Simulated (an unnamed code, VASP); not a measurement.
# Cross-check of TlBiO3 between VASP and the unnamed code

Wanted: the spread between two codes on one cell, functional and k mesh. The cell is generated by rule, not measured, and may not be a known phase. The cell is taken from a series of runs on this material, whose earlier steps may have relaxed, scaled, displaced or heated it; both programs get it as it stands.

Method: plane waves, with VASP 6.6.1 beside it; PBEsol, in the unnamed code.

The structure was built from a prototype and need not be the compound's stable phase.

### Step 1. Set-up

The structure is cubic, space group Pm-3m (No. 221). Conventional cell: a = 4.242 Å, b = 4.242 Å, c = 4.242 Å, α = 90.00°, β = 90.00°, γ = 90.00°. Nearest to Tl lie 12 O at 3.00 Å. Nearest to Bi lie 6 O at 2.12 Å. Nearest to O lie 2 Bi at 2.12 Å. Farther neighbours and most contacts between anions are not listed.

### Step 2. The unnamed code: relaxation of cell and atoms, PBEsol

The unnamed code runs on its PAW soft_1 files.

The relaxed volume is the usual yardstick between codes: in a stiff, nearly cubic crystal its relative difference is about their pressure difference at one cell divided by the bulk modulus.

File input.yaml:

```yaml
crystal:
  lattice:
    - [4.2417336508, 0.0, 0.0]
    - [0.0, 4.2417336508, 0.0]
    - [0.0, 0.0, 4.2417336508]
  atoms:
    - { symbol: Tl, position: [0.0, 0.0, 0.0] }
    - { symbol: Bi, position: [0.5, 0.5, 0.5] }
    - { symbol: O, position: [0.5, 0.5, 0.0] }
    - { symbol: O, position: [0.5, 0.0, 0.5] }
    - { symbol: O, position: [0.0, 0.5, 0.5] }
kpoints:
  mp_grid: { grid: [8, 8, 8] }
hamiltonian:
  xc: pbesol
  pseudopotentials: { kind: paw, paw: { folder: soft_1 }, xc_functional: pbe }
scf:
  occupations: { method: methfessel_paxton, width: 0.2 }
output:
  forces: true
  stress: true
  eigenvalues: true
relax:
  adjacent_minimum: "off"
  f_tol: 0.001
  max_steps: 60
  cell: { stress_tol: 0.01 }
```

Command:

```console
> dft run input.yaml --threads 4 --pin off --max-ram 16384MiB --backend cpu --events-out ev --progress --plain --runs-dir out
```

Numbers of over 12 decimals in the logs are rounded to 6 here.

Output:

```text
Engine: dft, aarch64-unknown-linux-gnu
Pseudopotentials: kind: paw
Pseudopotential: Tl, paw, valence charge 13, recommended cutoff 420 eV (normal), soft_1/Tl.paw
Pseudopotential: Bi, paw, valence charge 15, recommended cutoff 420 eV (normal), soft_1/Bi.paw
Pseudopotential: O, paw, valence charge 6, recommended cutoff 420 eV (normal), soft_1/O.paw
Functional definition: PBEsol
  exchange = pbesol_x
  correlation = pbesol_c
Crystal: 5 atoms, lattice volume = 76.319 Å³
Basis set: ecut = 420 eV, 1503 PW (Γ), exchange–correlation on 60×60×60 points (8 copies of the dense FFT grid, shifted against one another)
Bands: 28, of which v1, the nominal top of the filled ones, is band 23 counted from 1 (22 counted from 0)
Symmetry: 48 space group operations
Space group: Pm-3m (ITA 221), of the structure as read, at distance tolerance 4.2e-5 Å
k-points: 35 of 512
Non-local potential: Tl, projectors of the file, l = 0: 2, l = 1: 2, l = 2: 2, l = 3: 1
Non-local potential: Bi, projectors of the file, l = 0: 2, l = 1: 2, l = 2: 2, l = 3: 1
Non-local potential: O, projectors of the file, l = 0: 2, l = 1: 2, l = 2: 1
PAW form: soft (Blöchl's): semilocal exchange-correlation on the pseudo side does not see the compensation charge
PAW frozen core: Tl, regenerated for the run's functional, and the local potential with it (the file was generated under x = pbe(κ = 0.804, μ = 0.219515), c = pbe(β = 0.066725))
PAW frozen core: Bi, regenerated for the run's functional, and the local potential with it (the file was generated under x = pbe(κ = 0.804, μ = 0.219515), c = pbe(β = 0.066725))
PAW frozen core: O, regenerated for the run's functional, and the local potential with it (the file was generated under x = pbe(κ = 0.804, μ = 0.219515), c = pbe(β = 0.066725))
PAW one-centre angular grid: Tl, 590 points (default); XC on 64 Gauss nodes
PAW one-centre angular grid: Bi, 590 points (default); XC on 64 Gauss nodes
PAW one-centre angular grid: O, 110 points (default); XC on 64 Gauss nodes
Initial density: superposition of atomic densities (chi_scale 0.1, normalization cell, long waves kept (reshape's long-wave potential 0.04 eV rms))
Initial wavefunctions: pseudopotential atomic-orbital guess
Functional: x = pbesol(κ = 0.804, μ = 0.123457), c = pbesol(β = 0.046)
SCF iter   1: F=—  HF=-25221.870492 eV  |F-HF|=—  |Δ(HF+E_count)|=         —  Δρ=6.17e-2  dr2=3.42e0  ethr=3.10e-3  ⟨swp⟩=5.6  Hψ=4224  notcnv=0
preconditioner: auto → Kerker (q_TF=auto, 2.508 Å⁻¹)  [metal: Δε(μ)=0.008 eV  Ē_g=15.964 eV  σ=0.200 eV  W_gap=0.03  n_scr=18 (ndim 8)  ℏωp=28.8 eV  f_vac=0.000  D(μ)=2.07/eV (n_scr^D=18)]
SCF iter   2: F=—  HF=-25221.174937 eV  |F-HF|=—  |Δ(HF+E_count)|=   6.96e-1  S|Δr|=    0.00e0  Δρ=3.34e-2  dr2=1.39e0  ethr=3.10e-3  ⟨swp⟩=2.1  Hψ=1915  notcnv=0  defer=28
SCF iter   3: F=—  HF=-25220.727035 eV  |F-HF|=—  |Δ(HF+E_count)|=   4.48e-1  S|Δr|=    0.00e0  Δρ=8.34e-3  dr2=1.50e-1  ethr=3.03e-3  ⟨swp⟩=2.3  Hψ=1657  notcnv=0  defer=28
SCF iter   4: F=—  HF=-25220.670416 eV  |F-HF|=—  |Δ(HF+E_count)|=   5.66e-2  S|Δr|=    0.00e0  Δρ=2.47e-3  dr2=1.15e-2  ethr=3.27e-4  ⟨swp⟩=1.4  Hψ=1268  notcnv=0  defer=23
SCF iter   5: F=—  HF=-25220.667504 eV  |F-HF|=—  |Δ(HF+E_count)|=   2.91e-3  S|Δr|=    0.00e0  Δρ=8.15e-4  dr2=6.34e-4  ethr=2.50e-5  ⟨swp⟩=2.2  Hψ=1406  notcnv=0  defer=23
SCF iter   6: F=—  HF=-25220.667593 eV  |F-HF|=—  |Δ(HF+E_count)|=   8.92e-5  S|Δr|=    0.00e0  Δρ=2.07e-4  dr2=3.28e-5  ethr=1.38e-6  ⟨swp⟩=2.3  Hψ=1441  notcnv=0  defer=23
SCF iter   7: F=—  HF=-25220.667496 eV  |F-HF|=—  |Δ(HF+E_count)|=   9.70e-5  S|Δr|=    0.00e0  Δρ=5.15e-5  dr2=2.26e-6  ethr=7.14e-8  ⟨swp⟩=2.4  Hψ=1576  notcnv=0  defer=24
SCF iter   8: F=—  HF=-25220.667498 eV  |F-HF|=—  |Δ(HF+E_count)|=   2.75e-6  S|Δr|=    0.00e0  Δρ=1.47e-5  dr2=1.96e-7  ethr=4.91e-9  ⟨swp⟩=2.0  Hψ=1447  notcnv=0  defer=24
SCF iter   9: F=-25220.667499 eV  HF=-25220.667499 eV  |F-HF|=7.49e-10  |Δ(HF+E_count)|=   1.35e-7  S|Δr|=    0.00e0  Δρ=2.78e-6  dr2=4.10e-9  ethr=2.17e-10  ⟨swp⟩=8.7  Hψ=4535  notcnv=0
SCF 1 converged in 9 iterations: F = -25220.667499 eV  dr2 = 4.10e-9
  greatest PAW one-centre occupation: 0.993 electrons in one spin orbital (limit 2), on the Bi atom at site 1 (counted from 0), in its partial waves of l = 2
relax step   1: F+E_penalty+E_count = -25220.66749863 eV  Δ(F+E_penalty+E_count) = +0.000e0 eV  max|allowed force component| = 1.126e-28 eV/Å  Δτ_max = 0.0000 Å  P = +0.008 GPa  Ω = 76.319 Å³  (9 SCF iters, dr2 threshold 1.00e-7 eV, accepted)
Initial density: handed on by an earlier stage of this run
Initial wavefunctions: pseudopotential atomic-orbital guess (no wavefunctions were taken with the density)
iter 1 solved again at ethr=1.05e-7 eV; its pass at ethr=3.10e-3 eV (dr2=4.82e-5 eV) is discarded
SCF iter   1: F=—  HF=-25220.667622 eV  |F-HF|=—  |Δ(HF+E_count)|=         —  Δρ=3.77e-6  dr2=7.08e-9  ethr=1.05e-7  ⟨swp⟩=3.5  Hψ=7012  notcnv=0
eigensolver tolerance schedule: the retry pair's looser diagonalisation over-reported the residual by 6805.16 of it (diagonalisation noise at 0.30 of the residual, at the tolerance the schedule requests for it); recorded, not acted on — ethr = c·dr2/N_el stays at c = 1.0e-1
preconditioner: auto → Kerker (q_TF=auto, 2.508 Å⁻¹)  [metal: Δε(μ)=0.078 eV  Ē_g=15.867 eV  σ=0.200 eV  W_gap=0.32  n_scr=18 (ndim 8)  ℏωp=28.8 eV  f_vac=0.001  D(μ)=2.26/eV (n_scr^D=18)]
SCF iter   2: F=—  HF=-25220.667499 eV  |F-HF|=—  |Δ(HF+E_count)|=   1.23e-4  S|Δr|=    0.00e0  Δρ=1.87e-6  dr2=1.76e-9  ethr=1.54e-11  ⟨swp⟩=3.1  Hψ=2436  notcnv=0
SCF iter   3: F=—  HF=-25220.667499 eV  |F-HF|=—  |Δ(HF+E_count)|=  2.47e-10  S|Δr|=    0.00e0  Δρ=9.62e-7  dr2=6.17e-10  ethr=3.82e-12  ⟨swp⟩=2.6  Hψ=1774  notcnv=0
SCF iter   4: F=—  HF=-25220.667499 eV  |F-HF|=—  |Δ(HF+E_count)|=  1.60e-10  S|Δr|=    0.00e0  Δρ=2.39e-7  dr2=5.23e-11  ethr=1.34e-12  ⟨swp⟩=2.3  Hψ=1392  notcnv=0
SCF iter   5: F=—  HF=-25220.667499 eV  |F-HF|=—  |Δ(HF+E_count)|=  3.64e-12  S|Δr|=    0.00e0  Δρ=1.24e-7  dr2=5.96e-12  ethr=1.00e-12  ⟨swp⟩=1.0  Hψ=980  notcnv=0
SCF iter   6: F=-25220.667499 eV  HF=-25220.667499 eV  |F-HF|=1.09e-11  |Δ(HF+E_count)|=  1.09e-11  S|Δr|=    0.00e0  Δρ=2.60e-8  dr2=2.98e-13  ethr=1.00e-12  ⟨swp⟩=5.2  Hψ=3784  notcnv=0
SCF 2 converged in 6 iterations: F = -25220.667499 eV  dr2 = 2.98e-13
relax step   2: F+E_penalty+E_count = -25220.66749864 eV  Δ(F+E_penalty+E_count) = -1.874e-9 eV  max|allowed force component| = 5.643e-28 eV/Å  Δτ_max = 0.0000 Å  P = +0.008 GPa  Ω = 76.319 Å³  stress off target by 7.87e-3 GPa  SCF on the basis re-selected at this cell (its energy is not comparable with the rows above)  (6 SCF iters)
basis re-selected at this cell: Δ(F+E_penalty+E_count) = -1.874e-9 eV, ΔP = +0.000 GPa vs the last step (what re-selecting the basis moved, of the pressure what is left beyond the Pulay correction that the steps carried, after the strain that the cell walked since its last selection, with what the two solves' SCF thresholds leave and, on support functions, any second-order correction that the steps lacked; it is no m [...]
SCF converged after 6 iterations
Stability not checked: this state was not tested for a lower state beside it, because cold or Methfessel-Paxton smearing, or corrected tetrahedra, fill the levels in a way that the test cannot read (fill_not_monotonic; see scf.lower_state_search)
Free energy (F): -25220.667499 eV
Harris-Foulkes:  -25220.667499 eV  (|F-HF|=1.09e-11)
Internal energy: -25220.665262 eV  (E = F + TS)
E sigma→0 (E₀):  -25220.666939 eV
Entropy (-TS):   -0.002237 eV (-0.447 meV/atom)
Fermi energy:    8.908278 eV
--- Per-component energies (eV) ---
  E_band       = -64.580907
  E_kinetic    = 1020.264371
  E_local      = -2925.656030  (includes V_loc(G=0)·N_el)
  E_nonlocal   = 891.088553
  E_hartree    = 1069.806789
  E_xc         = -543.535742
  E_vxc        = -522.337634  (∫ρ·V_xc dr)
  E_paw        = -21020.151116  (= ΣΔE_a)
  E_vpaw       = -667.556252  (= ΣTr[D̂ρ^β])
  E_aug_tail   = 0.002501  (compensation charges beyond the density's cutoff)
  E_ewald      = -3712.718578
  E_core_change = 0.233991  (= ΣΔE_core)
  E_smearing   = -0.002237  (= −TS)
  E_closure    = 0.000000  (closes the sum)
  Σ components = -25220.667499   (vs F -25220.667499, Δ=0.00e0)
--- Forces (eV/Å), atoms counted from 1 ---
  atom   1  Tl    -0.00000000    -0.00000000    -0.00000000
  atom   2  Bi     0.00000000    -0.00000000     0.00000000
  atom   3  O      0.00000000    -0.00000000    -0.00000000
  atom   4  O     -0.00000000    -0.00000000    -0.00000000
  atom   5  O      0.00000000     0.00000000     0.00000000
  max |Σ_I F_I| component: 8.81e-28 eV/Å
--- Stress (GPa, compression-positive) ---
        0.007871       0.000000       0.000000
       -0.000000       0.007871       0.000000
        0.000000       0.000000       0.007871
  P = ⅓ Tr σ = 0.0079 GPa (0.079 kbar)
--- Band table (eV; the first three rows and the last of 35) ---
  k-point 0: bands = [... 19 lower, 7.2419, 7.2419, 7.5593, 7.5593, 7.5593, 16.7510, 16.7510, 16.7510, ... 1 higher]
  k-point 1: bands = [... 19 lower, 7.2432, 7.5463, 7.5573, 7.5573, 7.6536, 15.9492, 16.6313, 16.6313, ... 1 higher]
  k-point 2: bands = [... 19 lower, 7.2251, 7.5140, 7.5687, 7.5687, 8.5527, 14.5991, 16.3423, 16.3423, ... 1 higher]
  k-point 34: bands = [... 19 lower, 7.4850, 8.4467, 8.4467, 8.4467, 13.7794, 13.9993, 13.9993, 13.9993, ... 1 higher]
--- Relaxed structure (1 steps of the walk, 1 accepted, 1 SCFs on fresh bases) ---
  F+E_penalty+E_count = -25220.66749864 eV   max|allowed force component| = 5.643e-28 eV/Å   (the final SCF, on the basis selected at the relaxed cell)
  cell:  # Å, volume = 76.3186 Å³
    - [4.2417336508, 0.0, 0.0]
    - [0.0, 4.2417336508, 0.0]
    - [0.0, 0.0, 4.2417336508]
  atoms:
    - { symbol: Tl, position: [0.0, 0.0, 0.0] }
    - { symbol: Bi, position: [0.500000, 0.500000, 0.500000] }
    - { symbol: O, position: [0.500000, 0.500000, 0.0] }
    - { symbol: O, position: [0.500000, 0.0, 0.500000] }
    - { symbol: O, position: [0.0, 0.500000, 0.500000] }
```

Wall time 3.1 s (4 threads of Arm Neoverse V1, shared host); peak memory 0.42 GiB.

Reading the cycles: dr2 is the Hartree energy of the density residual (eV), the measure of convergence; HF is the Harris–Foulkes estimate of the energy, which meets the free energy F at convergence.

(Part 1 of 2 ends here.)

[Lines on the potential files, build, host, timing and source positions are cut from VASP's logs without a mark.]

[Logs are printed without paths, hosts, clocks, repeated set-up lines and the standing remarks that a program may print on its own settings, such as how far it seeks lower states.]

[Hosts, paths, dates, database ids (printed as entryN), source tags and the programs' standing remarks are cut or masked in the printed files.]

[VASP runs that did not converge can be left out without a line of their own.]
